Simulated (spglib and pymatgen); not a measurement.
# Ca$_{3}$Pd: a form to analyse

```
CELL_PARAMETERS angstrom
      7.79625     0.00000     0.00000
      0.00000     9.71796     0.00000
      0.00000     0.00000     6.65389
ATOMIC_POSITIONS crystal
  Ca 0.66963 0.06632 0.33597
  Ca 0.33037 0.93368 0.66403
  Ca 0.83037 0.93368 0.83597
  Ca 0.16963 0.06632 0.16403
  Ca 0.16963 0.43368 0.16403
  Ca 0.83037 0.56632 0.83597
  Ca 0.33037 0.56632 0.66403
  Ca 0.66963 0.43368 0.33597
  Ca 0.54159 0.25000 0.85802
  Ca 0.45841 0.75000 0.14198
  Ca 0.95841 0.75000 0.35802
  Ca 0.04159 0.25000 0.64198
  Pd 0.87732 0.25000 0.04649
  Pd 0.12268 0.75000 0.95351
  Pd 0.62268 0.75000 0.54649
  Pd 0.37732 0.25000 0.45351
```

Question: Give it as an XYZ file.

Answer: 
```xyz
16
Lattice="7.7962 0.0000 0.0000 0.0000 9.7180 0.0000 0.0000 0.0000 6.6539" Properties=species:S:1:pos:R:3 pbc="T T T"
Ca     5.2206     0.6445     2.2355
Ca     2.5756     9.0735     4.4184
Ca     6.4738     9.0735     5.5625
Ca     1.3225     0.6445     1.0914
Ca     1.3225     4.2145     1.0914
Ca     6.4738     5.5035     5.5625
Ca     2.5756     5.5035     4.4184
Ca     5.2206     4.2145     2.2355
Ca     4.2224     2.4295     5.7092
Ca     3.5739     7.2885     0.9447
Ca     7.4720     7.2885     2.3822
Ca     0.3242     2.4295     4.2717
Pd     6.8398     2.4295     0.3093
Pd     0.9564     7.2885     6.3446
Pd     4.8546     7.2885     3.6363
Pd     2.9417     2.4295     3.0176
```

The structure is the DFT-relaxed one (GGA, GGA+U or r2SCAN) of Materials Project entry mp-1106061. Worked out with spglib and pymatgen to 0.01 Å.
